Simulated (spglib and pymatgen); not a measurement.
HfI₃: one structure

```cif
data_Hf2I6
_chemical_formula_sum 'Hf2 I6'
_space_group_name_H-M_alt 'P63/mcm'
_space_group_IT_number 193
_space_group_name_Hall '-P 6c 2'
_cell_length_a 7.62796
_cell_length_b 7.62796
_cell_length_c 6.46947
_cell_angle_alpha 90.000
_cell_angle_beta 90.000
_cell_angle_gamma 120.000
loop_
_atom_site_label
_atom_site_type_symbol
_atom_site_symmetry_multiplicity
_atom_site_Wyckoff_symbol
_atom_site_fract_x
_atom_site_fract_y
_atom_site_fract_z
_atom_site_occupancy
Hf1 Hf 2 b 0.00000 0.00000 0.00000 1
I1 I 6 g 0.31345 0.31345 0.75000 1
```

Task: Which lines does a powder of this crystal give with neutron radiation (λ = 1.5401 Å)?

Result: Simulated powder pattern, neutron, λ = 1.5401 Å (kinematic, ideal powder, no thermal factors, coherent scattering alone; the 30 strongest lines at most, above 1 %, up to 2θ = 90°):

```json
[
 {"2θ (°)": "13.39", "d (Å)": "6.606", "I/Imax (%)": "85", "hkl": "(1 0 -1 0)"},
 {"2θ (°)": "27.11", "d (Å)": "3.286", "I/Imax (%)": "100", "hkl": "(1 1 -2 1)"},
 {"2θ (°)": "30.74", "d (Å)": "2.905", "I/Imax (%)": "18", "hkl": "(1 0 -1 2)"},
 {"2θ (°)": "35.93", "d (Å)": "2.497", "I/Imax (%)": "15", "hkl": "(2 1 -3 0)"},
 {"2θ (°)": "36.38", "d (Å)": "2.467", "I/Imax (%)": "76", "hkl": "(1 1 -2 2)"},
 {"2θ (°)": "38.93", "d (Å)": "2.311", "I/Imax (%)": "27", "hkl": "(2 0 -2 2)"},
 {"2θ (°)": "40.94", "d (Å)": "2.202", "I/Imax (%)": "66", "hkl": "(3 0 -3 0)"},
 {"2θ (°)": "45.86", "d (Å)": "1.977", "I/Imax (%)": "30", "hkl": "(2 1 -3 2)"},
 {"2θ (°)": "48.44", "d (Å)": "1.877", "I/Imax (%)": "35", "hkl": "(1 1 -2 3)"},
 {"2θ (°)": "49.71", "d (Å)": "1.832", "I/Imax (%)": "20", "hkl": "(3 1 -4 0)"},
 {"2θ (°)": "49.79", "d (Å)": "1.829", "I/Imax (%)": "30", "hkl": "(2 2 -4 1)"},
 {"2θ (°)": "55.59", "d (Å)": "1.652", "I/Imax (%)": "12", "hkl": "(4 0 -4 0)"},
 {"2θ (°)": "55.91", "d (Å)": "1.643", "I/Imax (%)": "35", "hkl": "(2 2 -4 2)"},
 {"2θ (°)": "56.86", "d (Å)": "1.617", "I/Imax (%)": "14", "hkl": "(0004)"},
 {"2θ (°)": "58.70", "d (Å)": "1.571", "I/Imax (%)": "11", "hkl": "(1 0 -1 4)"},
 {"2θ (°)": "65.24", "d (Å)": "1.429", "I/Imax (%)": "20", "hkl": "(2 2 -4 3)"},
 {"2θ (°)": "66.36", "d (Å)": "1.407", "I/Imax (%)": "35", "hkl": "(4 1 -5 1)"},
 {"2θ (°)": "68.27", "d (Å)": "1.372", "I/Imax (%)": "29", "hkl": "(3 2 -5 2)"},
 {"2θ (°)": "69.12", "d (Å)": "1.357", "I/Imax (%)": "10", "hkl": "(2 1 -3 4)"},
 {"2θ (°)": "71.58", "d (Å)": "1.317", "I/Imax (%)": "46", "hkl": "(4 1 -5 2)"},
 {"2θ (°)": "72.42", "d (Å)": "1.304", "I/Imax (%)": "54", "hkl": "(3 0 -3 4)"},
 {"2θ (°)": "74.56", "d (Å)": "1.271", "I/Imax (%)": "23", "hkl": "(3 3 -6 0)"},
 {"2θ (°)": "77.87", "d (Å)": "1.225", "I/Imax (%)": "17", "hkl": "(1 1 -2 5)"},
 {"2θ (°)": "78.04", "d (Å)": "1.223", "I/Imax (%)": "14", "hkl": "(5 0 -5 2)"},
 {"2θ (°)": "78.85", "d (Å)": "1.213", "I/Imax (%)": "20", "hkl": "(3 1 -4 4)"},
 {"2θ (°)": "79.96", "d (Å)": "1.198", "I/Imax (%)": "28", "hkl": "(4 1 -5 3)"},
 {"2θ (°)": "82.78", "d (Å)": "1.165", "I/Imax (%)": "10", "hkl": "(4 2 -6 2)"},
 {"2θ (°)": "83.58", "d (Å)": "1.156", "I/Imax (%)": "14", "hkl": "(4 0 -4 4)"},
 {"2θ (°)": "87.47", "d (Å)": "1.114", "I/Imax (%)": "19", "hkl": "(5 1 -6 2)"},
 {"2θ (°)": "88.76", "d (Å)": "1.101", "I/Imax (%)": "18", "hkl": "(6 0 -6 0)"}
]
```

Coordinates from mp-568002 of the Materials Project (computed, not measured). (spglib and pymatgen; tolerance 0.01 Å.)
